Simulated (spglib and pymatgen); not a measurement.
HoPt$_{2}$: one structure

Here is the system:

```
CELL_PARAMETERS angstrom
      0.00000     3.81148     3.81148
      3.81148     0.00000     3.81148
      3.81148     3.81148     0.00000
ATOMIC_POSITIONS crystal
  Ho 0.00000 0.00000 0.00000
  Ho 0.25000 0.25000 0.25000
  Pt 0.62500 0.62500 0.62500
  Pt 0.12500 0.62500 0.62500
  Pt 0.62500 0.62500 0.12500
  Pt 0.62500 0.12500 0.62500
```

Q: Find the space group, the conventional cell and the occupied Wyckoff positions.

A: Cubic, point group m-3m, Pearson symbol cF24, cubic Laves (MgCu2 type) structure; the primitive cell holds 6 atoms. Sites, in one of the equivalent choices of origin:

Space group Fd-3m, origin choice 1 (No. 227); a = 7.6230 Å, b = 7.6230 Å, c = 7.6230 Å, α = 90.00°, β = 90.00°, γ = 90.00°

| atom | site | symmetry | x | y | z |
|---|---|---|---|---|---|
| Ho | 8b | -43m | 0.5000 | 0.5000 | 0.5000 |
| Pt | 16c | .-3m | 0.1250 | 0.1250 | 0.1250 |

Structure: Materials Project mp-2579, relaxed with DFT. (spglib and pymatgen; tolerance 0.01 Å.)
